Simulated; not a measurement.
Unnamed-code run on InP (R3m, 2 atoms in the cell): self-consistent single point.

Method of the run: LDA (PW92), PAW files made with PBE (plane waves; the unnamed code).

The change in words: lattice scaled by 0.98; basis.ecutwfc: 420 eV → 335 eV. Reference geometry:
```xyz
2
Lattice="0.0000 2.9262 2.9262 2.9262 0.0000 2.9262 2.9262 2.9262 0.0000" Properties=species:S:1:pos:R:3 pbc="T T T"
In     0.0289     0.0289     0.0289
P      1.4631     1.4631     1.4631
```

Reference input (self-consistent single point, DFT, LDA (PW92), plane waves, PAW files made with PBE): basis.ecutwfc = 420 eV; kpoints.mp_grid.grid = 7 7 7; hamiltonian.xc = lda; hamiltonian.pseudopotentials = {kind: paw} (the program's default PAW files); scf.occupations.method = fermi_dirac; scf.occupations.width = 0.02 eV. This run's input differs from it in these lines:

Input for the unnamed code:
```diff
@@ -3,5 +3,5 @@
   lattice:
-    - [0.00000000, 2.92619500, 2.92619500]
-    - [2.92619500, 0.00000000, 2.92619500]
-    - [2.92619500, 2.92619500, 0.00000000]
+    - [0.00000000, 2.86767100, 2.86767100]
+    - [2.86767100, 0.00000000, 2.86767100]
+    - [2.86767100, 2.86767100, 0.00000000]
   atoms:
@@ -10,3 +10,3 @@
 basis:
-  ecutwfc: 420.0 eV
+  ecutwfc: 335.0 eV
 kpoints:
```

Output (repeated stretches shortened):

```
SCF iter   1: F=—  HF=-6183.836844 eV  |F-HF|=—  |Δ(HF+E_count)|=         —  Δρ=3.52e-2  dr2=8.56e-1  ethr=3.10e-3  ⟨swp⟩=6.3  Hψ=3941  notcnv=0
all-band conjugate gradients solve this SCF's bands
preconditioner: auto → none
SCF iter   2: F=—  HF=-6183.572992 eV  |F-HF|=—  |Δ(HF+E_count)|=   2.64e-1  Δρ=1.58e-2  dr2=8.96e-2  ethr=3.10e-3  ⟨swp⟩=3.5  Hψ=1512  notcnv=0
SCF iter   3: F=—  HF=-6183.553568 eV  |F-HF|=—  |Δ(HF+E_count)|=   1.94e-2  Δρ=5.99e-3  dr2=1.18e-2  ethr=4.98e-4  ⟨swp⟩=2.4  Hψ=956  notcnv=0
SCF iter   4: F=—  HF=-6183.551195 eV  |F-HF|=—  |Δ(HF+E_count)|=   2.37e-3  Δρ=7.84e-4  dr2=1.46e-4  ethr=6.55e-5  ⟨swp⟩=3.0  Hψ=1133  notcnv=0
SCF iter   5: F=—  HF=-6183.551161 eV  |F-HF|=—  |Δ(HF+E_count)|=   3.37e-5  Δρ=1.43e-4  dr2=6.03e-6  ethr=8.11e-7  ⟨swp⟩=2.0  Hψ=962  notcnv=0
SCF iter   6: F=—  HF=-6183.551163 eV  |F-HF|=—  |Δ(HF+E_count)|=   1.92e-6  Δρ=2.06e-5  dr2=1.97e-7  ethr=3.35e-8  ⟨swp⟩=3.0  Hψ=1059  notcnv=0
SCF iter   7: F=-6183.551163 eV  HF=-6183.551163 eV  |F-HF|=2.30e-9  |Δ(HF+E_count)|=   3.61e-8  Δρ=2.08e-6  dr2=3.03e-9  ethr=5.56e-10  ⟨swp⟩=6.7  Hψ=2880  notcnv=0
SCF 1 converged in 7 iterations: F = -6183.551163 eV  dr2 = 3.03e-9
Free energy (F): -6183.551163 eV
Internal energy: -6183.551163 eV  (E = F + TS)
E sigma→0 (E₀):  -6183.551163 eV
Fermi energy:    8.089168 eV
--- Forces (eV/Å), atoms counted from 1 ---
  atom   1  In    -0.28981597    -0.28981597    -0.28981597
  atom   2  P      0.28982270     0.28982270     0.28982270
--- Stress (GPa, compression-positive) ---
        3.847598       1.075626       1.075626
        1.075626       3.847598       1.075626
        1.075626       1.075626       3.847598
  P = ⅓ Tr σ = 3.8476 GPa (38.476 kbar)
  The stress holds the Pulay correction. Without it, at fixed plane waves, as pw.x and ABINIT print it: P = 3.4498 GPa
```

The run converged in 7 iterations. Against the reference run the free energy goes up by 17.5 meV/atom, the pressure goes from -0.86 to 3.85 GPa, the largest force goes from 0.437 to 0.502 eV/Å and the gap on the mesh goes from 0.448 to 0.781 eV.

The starting cell has typed, rounded lattice constants, without a prior relaxation at this level. Its lattice was rescaled by up to half a per cent. One atom was moved a little off its site on purpose. For this run, on top of that: lattice scaled by 0.98. The unnamed code's pressure includes its estimate of the finite-basis (Pulay) stress. The cutoff lies below the one recommended for these files.
